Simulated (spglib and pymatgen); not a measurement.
```cif
data_Li10O12Os2
_chemical_formula_sum 'Li10 Os2 O12'
_space_group_name_H-M_alt 'C2/m'
_space_group_IT_number 12
_space_group_name_Hall '-C 2y'
_cell_length_a 5.00289
_cell_length_b 8.68974
_cell_length_c 4.96896
_cell_angle_alpha 90.000
_cell_angle_beta 109.448
_cell_angle_gamma 90.000
loop_
_atom_site_label
_atom_site_type_symbol
_atom_site_symmetry_multiplicity
_atom_site_Wyckoff_symbol
_atom_site_fract_x
_atom_site_fract_y
_atom_site_fract_z
_atom_site_occupancy
Li1 Li 4 g 0.00000 0.16997 0.00000 1
Li2 Li 4 h 0.50000 0.18221 0.50000 1
Li3 Li 2 c 0.50000 0.50000 0.50000 1
Os1 Os 2 b 0.00000 0.50000 0.00000 1
O1 O 8 j 0.23439 0.34425 0.23779 1
O2 O 4 i 0.27088 0.00000 0.22833 1
```

Question: Compute the powder pattern for Cu Kα radiation (λ = 1.54184 Å).

Answer: Simulated powder pattern, Cu Kα, λ = 1.54184 Å (kinematic, ideal powder, no thermal factors, no anomalous dispersion; the 30 strongest lines at most, above 1 %, up to 2θ = 90°):

```
2θ (°)  d (Å)  I/Imax (%)       hkl
------  -----  ----------  --------
18.94   4.685          68     (001)
20.44   4.345          55     (020)
21.43   4.146         100     (110)
24.14   3.686          74  (-1 1 1)
28.01   3.186          50     (021)
32.77   2.733          32     (111)
36.40   2.468          24     (130)
36.50   2.462          12  (-2 0 1)
38.13   2.360         9.2  (-1 3 1)
38.20   2.356          19  (-1 1 2)
41.57   2.172         7.8     (040)
42.19   2.142          14  (-2 2 1)
43.66   2.073          14     (220)
43.91   2.062          13     (022)
44.36   2.042          39     (131)
44.52   2.035          19  (-2 0 2)
46.05   1.971          13     (041)
48.70   1.870         9.4  (-1 3 2)
49.45   1.843          11  (-2 2 2)
50.01   1.824         9.7     (112)
53.30   1.719         9.5     (221)
56.16   1.638         6.9  (-3 1 1)
56.42   1.631         7.8     (150)
56.57   1.627         6.7  (-1 1 3)
57.69   1.598         8.0     (240)
57.89   1.593         7.9     (042)
58.89   1.568         7.6     (132)
59.88   1.545         7.4  (-3 1 2)
64.47   1.445          11  (-3 3 1)
64.85   1.438          11  (-1 3 3)
```

The structure is the DFT-relaxed one (GGA, GGA+U or r2SCAN) of Materials Project entry mp-1211132. Analysis: spglib and pymatgen, 0.01 Å.
